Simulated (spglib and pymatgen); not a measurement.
## K2HfF6: a form to analyse

Space group Fm-3m (No. 225); a = 8.7599 Å, b = 8.7599 Å, c = 8.7599 Å, α = 90.00°, β = 90.00°, γ = 90.00°

```tsv
atom	site	symmetry	x	y	z
K	8c	-43m	0.2500	0.2500	0.2500
Hf	4a	m-3m	0.0000	0.0000	0.0000
F	24e	4m.m	0.0000	0.0000	0.2287
```

Q: List the spots of the zero-order Laue zone for the beam along [011].

A: one of each Friedel pair, out to 0.56 1/Å (kinematic intensities, thin crystal, no double diffraction; above 0.5 % of the strongest):

```
hkl     g (1/Å)  d (Å)  I (%)
------  -------  -----  -----
1 1 -1    0.198  5.058     37
1 -1 1    0.198  5.058     37
200       0.228  4.380    2.6
0 2 -2    0.323  3.097     44
3 1 -1    0.379  2.641     12
3 -1 1    0.379  2.641     12
2 2 -2    0.395  2.529     16
2 -2 2    0.395  2.529     16
400       0.457  2.190    100
1 3 -3    0.498  2.010    4.5
1 -3 3    0.498  2.010    4.5
4 2 -2    0.559  1.788     15
4 -2 2    0.559  1.788     15
```

Coordinates from mp-8414 of the Materials Project (computed, not measured). (spglib and pymatgen; tolerance 0.01 Å.)
